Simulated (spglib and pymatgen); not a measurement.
# CeAlAu in Pnma

Space group Pnma (No. 62); a = 7.5741 Å, b = 4.5935 Å, c = 7.7248 Å, α = 90.00°, β = 90.00°, γ = 90.00°

```csv
atom,site,symmetry,x,y,z
Ce,4c,.m.,0.0099,0.7500,0.1946
Al,4c,.m.,0.3288,0.2500,0.0814
Au,4c,.m.,0.2020,0.2500,0.4085
```

Problem. Decompose the zone-centre vibrations into irreducible representations and say which are IR or Raman active.

Solution. Point group mmm, 12 atoms in the primitive cell, 36 modes. Γ = 6Ag + 3B1g + 6B2g + 3B3g + 3Au + 6B1u + 3B2u + 6B3u. Acoustic: B1u + B2u + B3u. IR active: 5B1u + 2B2u + 5B3u. Raman active: 6Ag + 3B1g + 6B2g + 3B3g. Silent: 3Au. (Labels as in phonopy's character tables, standard setting.)

Coordinates from mp-1102423 of the Materials Project (computed, not measured). By spglib and pymatgen, symprec 0.01 Å.
